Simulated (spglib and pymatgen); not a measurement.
## HfNi₅: a form to analyse

```yaml
crystal:
  lattice:
    - [0.00000, 3.29803, 3.29803]
    - [3.29803, 0.00000, 3.29803]
    - [3.29803, 3.29803, 0.00000]
  atoms:
    - { symbol: Hf, position: [0.50000, 0.50000, 0.50000] }
    - { symbol: Ni, position: [0.12399, 0.62803, 0.12399] }
    - { symbol: Ni, position: [0.12399, 0.12399, 0.62803] }
    - { symbol: Ni, position: [0.12399, 0.12399, 0.12399] }
    - { symbol: Ni, position: [0.62803, 0.12399, 0.12399] }
    - { symbol: Ni, position: [0.75000, 0.75000, 0.75000] }
```

Question: Give it as an XYZ file.

Answer: 
```xyz
6
Lattice="0.0000 3.2980 3.2980 3.2980 0.0000 3.2980 3.2980 3.2980 0.0000" Properties=species:S:1:pos:R:3 pbc="T T T"
Hf     3.2980     3.2980     3.2980
Ni     2.4802     0.8178     2.4802
Ni     2.4802     2.4802     0.8178
Ni     0.8178     0.8178     0.8178
Ni     0.8178     2.4802     2.4802
Ni     4.9470     4.9470     4.9470
```

Structure: Materials Project mp-569516, relaxed with DFT. Worked out with spglib and pymatgen to 0.01 Å.
